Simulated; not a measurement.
Consider the energy of one form of C over another. The value is E(A) − E(B), in meV per atom.

A: C (Pnma), 16 atoms in the cell; this is a structure built by hand that this text hasn't matched to a measured one, k-point mesh 14×8×4 on the run's own vectors.
```
C
1.0
    0.00000     2.51382     0.00000
    0.00000     0.00000     4.13824
    9.03981     0.00000     0.00000
C
16
Cartesian
  7.32620   0.62846   2.89564
  4.33265   0.62846   3.75956
  6.28332   0.62846   1.75973
  0.33137   0.62846   3.85476
  6.23351   1.88537   0.82652
  0.18725   1.88537   1.69043
  7.27639   1.88537   3.82885
  4.18854   1.88537   1.78564
  1.71360   1.88537   1.24260
  4.70716   1.88537   0.37869
  2.75648   1.88537   2.37851
  8.70844   1.88537   0.28348
  2.80630   0.62846   3.31172
  8.85256   0.62846   2.44781
  1.76342   0.62846   0.30939
  4.85127   0.62846   2.35260
```

B: C (graphite, P6₃/mmc), 4 atoms in the cell, k-point mesh 18×18×6 on the run's own vectors.
```
CELL_PARAMETERS angstrom
      2.46499     0.00000     0.00000
     -1.23250     2.13474     0.00000
      0.00000     0.00000     6.74191
ATOMIC_POSITIONS crystal
  C  0.00000 0.00000 0.25000
  C  0.00000 0.00000 0.75000
  C  0.33333 0.66667 0.25000
  C  0.66667 0.33333 0.75000
```

All numbers come from an electronic-structure code, plane waves with PAW, the program's default PAW set, cutoff 420 eV, 500 eV for r2SCAN. The structures are at rest with PBE+D3(BJ); other levels are single points on them. Neutral cells; Fermi-Dirac smearing of at most 0.05 eV in the solids, energies taken to zero width. The lattices are those relaxed with PBE+D3(BJ), so at other levels the solids can be strained, which adds to the spread. A dispersion term (D3(BJ), or D4 for r2SCAN) was computed beside these levels and is taken off wherever the name lacks it. Nuclei at rest; no vibrational terms. The structures are the rest points that the relaxations reached, not proven lowest. No phonons were computed, so the higher form may be unstable once its symmetry is let go.

What is the computed value (r2SCAN)?

279 meV/atom for A less B, so C (graphite, P6₃/mmc) (B) lies lower.

List the value at the remaining levels and say how far they part.


| Functional | value (meV/atom) | less r2SCAN |
|---|---|---|
| PBE | 276 | -3 |
| PBE+D3(BJ) | 248 | -31 |

The levels span 31 meV/atom, from PBE+D3(BJ) (248) to r2SCAN (279).
